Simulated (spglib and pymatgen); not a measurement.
```cif
data_Sb8Si8Y20
_chemical_formula_sum 'Y20 Si8 Sb8'
_space_group_name_H-M_alt 'Cmce'
_space_group_IT_number 64
_space_group_name_Hall '-C 2ac 2'
_cell_length_a 15.12885
_cell_length_b 7.87980
_cell_length_c 7.89434
_cell_angle_alpha 90.000
_cell_angle_beta 90.000
_cell_angle_gamma 90.000
loop_
_atom_site_label
_atom_site_type_symbol
_atom_site_symmetry_multiplicity
_atom_site_Wyckoff_symbol
_atom_site_fract_x
_atom_site_fract_y
_atom_site_fract_z
_atom_site_occupancy
Y1 Y 16 g 0.12592 0.16448 0.16439 1
Y2 Y 4 b 0.50000 0.50000 0.50000 1
Si1 Si 8 f 0.00000 0.36568 0.36707 1
Sb1 Sb 8 d 0.29521 0.00000 0.00000 1
```

How many optical modes are there at Γ, of which symmetry, and which show in IR and Raman spectra?

Point group mmm, 18 atoms in the primitive cell, 54 modes. Γ = 6Ag + 6B1g + 6B2g + 6B3g + 6Au + 9B1u + 9B2u + 6B3u. Acoustic: B1u + B2u + B3u. IR active: 8B1u + 8B2u + 5B3u. Raman active: 6Ag + 6B1g + 6B2g + 6B3g. Silent: 6Au. (Labels as in phonopy's character tables, standard setting.)

State what symmetry allows for the dielectric, piezoelectric and elastic tensors.


```
Item                                                                                    Value
------------------------  -------------------------------------------------------------------
Point group                                                                               mmm
Centre of inversion                                                                       yes
Chiral (Sohncke) group                                                                     no
Spontaneous polarisation                                                            forbidden
Dielectric tensor                                       3 independent; non-zero ε11, ε22, ε33
Piezoelectric tensor                                                                 all zero
Elastic tensor            9 independent; non-zero C11, C12, C13, C22, C23, C33, C44, C55, C66
```

(Cartesian frame: a along x, b in the xy plane; Voigt indices.)

Coordinates from mp-1207727 of the Materials Project (computed, not measured). By spglib and pymatgen, symprec 0.01 Å.
